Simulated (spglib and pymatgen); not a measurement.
Space group Pm-3m (No. 221); a = b = c = 3.5867 Å, α = β = γ = 90.00°

```
atom  site  symmetry       x       y       z
----  ----  --------  ------  ------  ------
Y       1b      m-3m  0.5000  0.5000  0.5000
Au      1a      m-3m  0.0000  0.0000  0.0000
```

### Question
Which reflections appear in the electron diffraction pattern down [001]?

### Answer
one of each Friedel pair, out to 0.84 1/Å (kinematic intensities, thin crystal, no double diffraction; above 0.5 % of the strongest):

```
hkl     g (1/Å)  d (Å)  I (%)
------  -------  -----  -----
100       0.279  3.587    1.4
010       0.279  3.587    1.4
110       0.394  2.536    100
1 -1 0    0.394  2.536    100
200       0.558  1.793     57
020       0.558  1.793     57
210       0.623  1.604    2.3
2 -1 0    0.623  1.604    2.3
120       0.623  1.604    2.3
1 -2 0    0.623  1.604    2.3
220       0.789  1.268     28
2 -2 0    0.789  1.268     28
300       0.836  1.196    1.6
030       0.836  1.196    1.6
```

The structure is the DFT-relaxed one (GGA, GGA+U or r2SCAN) of Materials Project entry mp-11261. (spglib and pymatgen; tolerance 0.01 Å.)
